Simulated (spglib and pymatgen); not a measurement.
**HfAs2: a form to analyse**

```yaml
crystal:
  lattice:
    - [6.79474, 0.00000, 0.00000]
    - [0.00000, 3.68829, 0.00000]
    - [0.00000, 0.00000, 8.96023]
  atoms:
    - { symbol: Hf, position: [0.77350, 0.25000, 0.16205] }
    - { symbol: Hf, position: [0.22650, 0.75000, 0.83795] }
    - { symbol: Hf, position: [0.72650, 0.75000, 0.66205] }
    - { symbol: Hf, position: [0.27350, 0.25000, 0.33795] }
    - { symbol: As, position: [0.91849, 0.25000, 0.85230] }
    - { symbol: As, position: [0.08151, 0.75000, 0.14770] }
    - { symbol: As, position: [0.58151, 0.75000, 0.35230] }
    - { symbol: As, position: [0.41849, 0.25000, 0.64770] }
    - { symbol: As, position: [0.61827, 0.75000, 0.95761] }
    - { symbol: As, position: [0.38173, 0.25000, 0.04239] }
    - { symbol: As, position: [0.88173, 0.25000, 0.45761] }
    - { symbol: As, position: [0.11827, 0.75000, 0.54239] }
```

### Question
Write the same structure as an XYZ file.

### Answer

```xyz
12
Lattice="6.7947 0.0000 0.0000 0.0000 3.6883 0.0000 0.0000 0.0000 8.9602" Properties=species:S:1:pos:R:3 pbc="T T T"
Hf     5.2557     0.9221     1.4520
Hf     1.5390     2.7662     7.5082
Hf     4.9364     2.7662     5.9321
Hf     1.8584     0.9221     3.0281
As     6.2409     0.9221     7.6368
As     0.5538     2.7662     1.3234
As     3.9512     2.7662     3.1567
As     2.8435     0.9221     5.8035
As     4.2010     2.7662     8.5804
As     2.5938     0.9221     0.3798
As     5.9911     0.9221     4.1003
As     0.8036     2.7662     4.8599
```

Structure: Materials Project mp-29646, relaxed with DFT. By spglib and pymatgen, symprec 0.01 Å.
